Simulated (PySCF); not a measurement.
C4H6N2, SMILES C/N=C(\C)C#N. Atoms are numbered in the order given.

```xyz
12

C      1.9052    -1.0732    -0.3568
N      1.1325     0.0944    -0.0350
C     -0.1352    -0.0048     0.0062
C     -0.9510    -1.2428    -0.2511
C     -0.8731     1.2005     0.3346
N     -1.5026     2.1381     0.5927
H      1.7340    -1.8924     0.3655
H      2.9755    -0.8279    -0.3484
H      1.6514    -1.4710    -1.3565
H     -2.0258    -1.0541    -0.1441
H     -0.7584    -1.6188    -1.2688
H     -0.6610    -2.0410     0.4510
```

Geometry: PBE0-D3(BJ)/def2-SVP. The geometry has at least one imaginary mode, so it is a saddle point at that level. The structure was generated by enumeration; whether it is a known compound was not checked.

Level of theory: PBE/def2-TZVP in PySCF.

ESP charges are fitted to the potential on shells at 1.4 to 2.0 van der Waals radii. Atomic charges (e):

| atom | ESP fit | Mulliken |
|---|---|---|
| C1 | -0.05 | (withheld) |
| N2 | -0.52 | -0.10 |
| C3 | 0.76 | 0.11 |
| C4 | -0.79 | -0.38 |
| C5 | 0.05 | (withheld) |
| N6 | -0.34 | 0.07 |
| H7 | 0.07 | (withheld) |
| H8 | 0.10 | (withheld) |
| H9 | 0.07 | (withheld) |
| H10 | 0.23 | (withheld) |
| H11 | 0.21 | (withheld) |
| H12 | 0.21 | (withheld) |

Question: Fill in the missing entries. (An estimate is asked for; the answer gives what the named calculation found.)

Answer: 
- C1, Mulliken: -0.29
- C5, Mulliken: -0.24
- H7, Mulliken: 0.13
- H8, Mulliken: 0.15
- H9, Mulliken: 0.13
- H10, Mulliken: 0.15
- H11, Mulliken: 0.14
- H12, Mulliken: 0.14

Question: Give the Mayer and Wiberg (Löwdin basis) orders of the bonds. (The exact figures need the calculation; the answer reports its results.)

Answer: 
```json
[
 {"bond": "C1–N2", "Mayer": "0.98", "Wiberg": "1.40"},
 {"bond": "N2–C3", "Mayer": "1.99", "Wiberg": "2.13"},
 {"bond": "C3–C4", "Mayer": "0.99", "Wiberg": "1.23"},
 {"bond": "C3–C5", "Mayer": "1.00", "Wiberg": "1.24"},
 {"bond": "C5–N6", "Mayer": "3.09", "Wiberg": "3.28"},
 {"bond": "C1–H7", "Mayer": "0.95", "Wiberg": "0.90"},
 {"bond": "C1–H8", "Mayer": "0.97", "Wiberg": "0.92"},
 {"bond": "C1–H9", "Mayer": "0.95", "Wiberg": "0.90"},
 {"bond": "C4–H10", "Mayer": "0.95", "Wiberg": "0.88"},
 {"bond": "C4–H11", "Mayer": "0.94", "Wiberg": "0.87"},
 {"bond": "C4–H12", "Mayer": "0.94", "Wiberg": "0.87"}
]
```
